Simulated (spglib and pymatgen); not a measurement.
## Rb2NaYI6: a form to analyse

```cif
data_I24Na4Rb8Y4
_chemical_formula_sum 'Rb8 Na4 Y4 I24'
_space_group_name_H-M_alt 'Fm-3m'
_space_group_IT_number 225
_space_group_name_Hall '-F 4 2 3'
_cell_length_a 12.33073
_cell_length_b 12.33073
_cell_length_c 12.33073
_cell_angle_alpha 90.000
_cell_angle_beta 90.000
_cell_angle_gamma 90.000
loop_
_atom_site_label
_atom_site_type_symbol
_atom_site_symmetry_multiplicity
_atom_site_Wyckoff_symbol
_atom_site_fract_x
_atom_site_fract_y
_atom_site_fract_z
_atom_site_occupancy
Rb1 Rb 8 c 0.25000 0.25000 0.25000 1
Na1 Na 4 b 0.50000 0.50000 0.50000 1
Y1 Y 4 a 0.00000 0.00000 0.00000 1
I1 I 24 e 0.00000 0.00000 0.24504 1
```

Question: With the formal charges Rb +1, Na +1, Y +3, I -1, give the electrostatic site potentials and the Ewald energy per formula unit.

Answer: Ewald energy -62.77 eV per Rb2NaYI6 (-6056 kJ/mol). Potentials: Rb (8c) -6.29 V, Na (4b) -9.95 V, Y (4a) -18.98 V, I (24e) 7.68 V (zero of potential: the cell average). This is the point-charge term alone, without repulsion, polarisation or covalency.

The structure is the DFT-relaxed one (GGA, GGA+U or r2SCAN) of Materials Project entry mp-1110767. Analysis: spglib and pymatgen, 0.01 Å.
